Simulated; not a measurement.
Cartesian coordinates (Å):
```xyz
6

O      2.1291    -0.1364     0.7656
C      1.0779     0.0145     0.2896
C     -0.1074     0.1915    -0.2638
O     -1.1465    -0.6853     0.0358
H     -0.2225     0.9410    -1.0390
H     -1.7503    -0.2364     0.6412
```
Charge 0, multiplicity 1.

All values below come from frozen-core CCSD(T)/cc-pVQZ // r2SCAN-D4/def2-TZVP.

| Quantity | Result |
|---|---|
| HF energy | -226.66459 Ha |
| MP2 correlation energy | -0.82895 Ha |

### Question
Estimate the CCSD correlation energy, the (T) correction, the total energy and the T1 diagnostic.

### Answer

```
Item                            Result
-----------------------  -------------
CCSD correlation energy    -0.82825 Ha
(T) correction             -0.03911 Ha
CCSD(T) total energy     -227.53195 Ha
T1 diagnostic                    0.015
```
